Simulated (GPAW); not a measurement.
# Screening of a field by Cr2NCl2 MXene monolayer, part 2 of 2

Aim: the dipole that a field along the normal induces in Cr2NCl2 MXene monolayer.

GPAW 26.7.0; GPAW, PAW setups; layer in a repeated cell with vacuum, relaxation of atoms and in-plane cell (the session's first sound run).

So far. Step 9 (In a field): The dipole is now 0.0655 e Å, against 9.6e-4 in the run without a field.

### 10. In a field

Level of this step: GPAW, PAW setups; slab in vacuum (GPAW).

run.py

```python
import json
import numpy as np
from ase import Atoms
from gpaw import GPAW, PW
from gpaw.external import ConstantElectricField

slab = Atoms(
    ['Cl', 'Cr', 'N', 'Cr', 'Cl'],
    positions=[
        [0.00000, 1.81800, 8.00000],
        [1.57443, 0.90900, 9.61679],
        [0.00000, -0.00000, 10.70097],
        [0.00000, 1.81800, 11.78516],
        [1.57443, 0.90900, 13.40194]],
    cell=[[3.14887, 0.0, 0.0], [-1.57443, 2.727, 0.0], [0.0, 0.0, 21.4019]],
    pbc=[True, True, False],
    magmoms=[0.0, 2.0, 0.0, 2.0, 0.0])

slab.calc = GPAW(mode=PW(500), xc='PBE', kpts={'size': (12, 12, 1), 'gamma': True},
                 occupations={'name': 'fermi-dirac', 'width': 0.05}, nbands='160%',
                 convergence={'density': 1e-05}, maxiter=200,
                 poissonsolver={'dipolelayer': 'xy'},
                 external=ConstantElectricField(0.3, [0, 0, 1]),
                 symmetry={'tolerance': 1e-3}, txt='slab.txt')
result = {}
energy = slab.get_potential_energy()
fermi = slab.calc.get_fermi_level()
v = slab.calc.get_electrostatic_potential().mean((0, 1)) - fermi
n = slab.calc.get_pseudo_density().mean((0, 1))
L = slab.cell[2, 2]
z = np.arange(len(v)) * L / len(v)
low, high = slab.positions[:, 2].min(), slab.positions[:, 2].max()
below, above = np.interp([low - 5.8, high + 5.8], z, v)
slopes = [np.interp(x, z, np.gradient(v, z)) for x in (low - 5.8, high + 5.8)]
eps = np.array([[slab.calc.get_eigenvalues(k, s) for k in range(len(slab.calc.get_ibz_k_points()))]
                for s in range(slab.calc.get_number_of_spins())]) - fermi
top, bottom = eps[eps < 0].max(), eps[eps > 0].min()
dipole = slab.get_dipole_moment()[2]
print(f'energy {energy:.4f} eV, Fermi level {fermi:.4f} eV, dipole {dipole:.5f} e A')
print(f'potential 5.8 A off the faces, from the Fermi level: lower {below:.4f} eV, upper {above:.4f} eV')
print(f'slope of the potential there: lower {slopes[0]:.5f}, upper {slopes[1]:.5f} eV/A')
print(f'nearest levels on the mesh: {top:.4f} and {bottom:.4f} eV')
print('magnetic moment', round(slab.get_magnetic_moment(), 3))
result.update(energy=energy, fermi=fermi, dipole=dipole, below=below, above=above, slopes=slopes, edges=[top, bottom],
              z=z.tolist(), v=v.tolist(), n=n.tolist(), positions=slab.positions.tolist(),
              forces=slab.get_forces(apply_constraint=False).tolist(), moments=slab.get_magnetic_moments().tolist())
json.dump(result, open('result.json', 'w'))
```

Started as:

```console
OMP_NUM_THREADS=1 OPENBLAS_NUM_THREADS=1 python run.py
```

What it wrote:

```text
energy -33.1990 eV, Fermi level 0.0561 eV, dipole 0.09838 e A
potential 5.8 A off the faces, from the Fermi level: lower 5.8746 eV, upper 3.8016 eV
slope of the potential there: lower 0.00011, upper -0.00011 eV/A
nearest levels on the mesh: -0.0153 and 0.0248 eV
magnetic moment 5.688
```

Wall time 20 min (1 thread of Intel Xeon Platinum 8175M at 2.50GHz (Skylake/Cascade Lake), shared host); peak memory 0.65 GiB.

The electrostatic potential energy of an electron (without an applied field's), less the Fermi level, planar mean oscillates, so the rows of the table below give means over windows of 0.5 Å about each position, cut where the curve ends. Its maxima inside the range that stand out by 2 % of the span (Å: eV): 0.76: 5.87, 8.79: -3.25, 10.22: -7.43, 11.18: -7.71, 12.61: -4.31. Its minima: 8.03: -18.9, 9.65: -14.9, 10.70: -13.2, 11.75: -15.5, 13.38: -20.4.

Electrostatic potential energy of an electron (without an applied field's), less the Fermi level, planar mean against z; means over each step:

z (Å), electrostatic potential energy of an electron (without an applied field's), less the Fermi level, planar mean (eV) and a bar from the least value:
```
      0.0        5.2 #############################
      0.5        5.8 ##############################
      1.0        5.9 ##############################
      1.5        5.9 ##############################
      2.0        5.9 ##############################
      2.5        5.9 ##############################
      3.0        5.9 ##############################
      3.5        5.9 ##############################
      4.0        5.9 ##############################
      4.5        5.9 ##############################
      5.0        5.9 ##############################
      5.5        5.9 ##############################
      6.0        5.8 ##############################
      6.5        5.5 ##############################
      7.0        3.9 ###########################
      7.5       -4.1 #################
      8.0      -16.5 #
      8.5       -6.9 #############
      9.0       -5.5 ###############
      9.5      -13.3 #####
     10.0      -10.3 #########
     10.5      -10.3 #########
     11.0       -9.4 ##########
     11.5      -12.1 #######
     12.0      -12.9 ######
     12.5       -5.5 ###############
     13.0      -10.4 #########
     13.5      -17.2 
     14.0       -3.4 ##################
     14.5        2.5 ##########################
     15.0        3.6 ###########################
     15.5        3.8 ###########################
     16.0        3.8 ###########################
     16.5        3.8 ###########################
     17.0        3.8 ###########################
     17.5        3.8 ###########################
     18.0        3.8 ###########################
     18.5        3.8 ###########################
     19.0        3.8 ###########################
     19.5        3.8 ###########################
     20.0        3.8 ###########################
     20.5        3.8 ###########################
     21.0        4.0 ############################
```

The dipole is now 0.0984 e Å, against 9.6e-4 in the run without a field.

### 11. The series

The members are put on one axis.

This step: induced dipole against applied field (GPAW 26.7.0).

Table of dipole along the normal by field:

| field (V/Å) | dipole along the normal (e·Å) |
| --- | --- |
| -0.200 | -0.0655 |
| -0.100 | -0.0328 |
| -0.050 | -0.0164 |
| 0.000 | 9.6e-4 |
| 0.050 | 0.0164 |
| 0.100 | 0.0328 |
| 0.200 | 0.0655 |
| 0.300 | 0.0984 |

### 12. Results

```yaml
work_function_upper_and_lower_face: 4.828 and 4.841 eV
dipole_along_the_normal: 9.6e-4 e Å, near the numerical noise
induced_dipole_per_field: 0.328 e Å per V/Å
out_of_plane_polarisability_per_area_alpha_eps_0_a: 6.91 Å
```

The field induces 0.328 e Å per V/Å, a polarisable thickness α/(ε0 A) of 6.91 Å beside 5.40 Å between the outermost nuclei. A perfect conductor would give the distance between its two image planes; a dielectric of thickness t gives t(1 - 1/ε). The induced dipole is linear in the field over this range. The starting lattice was a guess from atomic radii; the relaxation moved it by 14 %. The small printed dipole stands for a step of -20 meV from the lower to the upper face, and the probes find -14 meV; values this small are near the numerical noise of both. One magnetic start was tried; another order may lie lower. The layer's cell and atoms come from the relaxation; spin-orbit coupling and temperature are left out.

[Logs are printed without paths, hosts, clocks, repeated set-up lines and the standing remarks that a program may print on its own settings, such as how far it seeks lower states.]

[Hosts, paths, dates, database ids (printed as entryN), source tags and the programs' standing remarks are cut or masked in the printed files.]
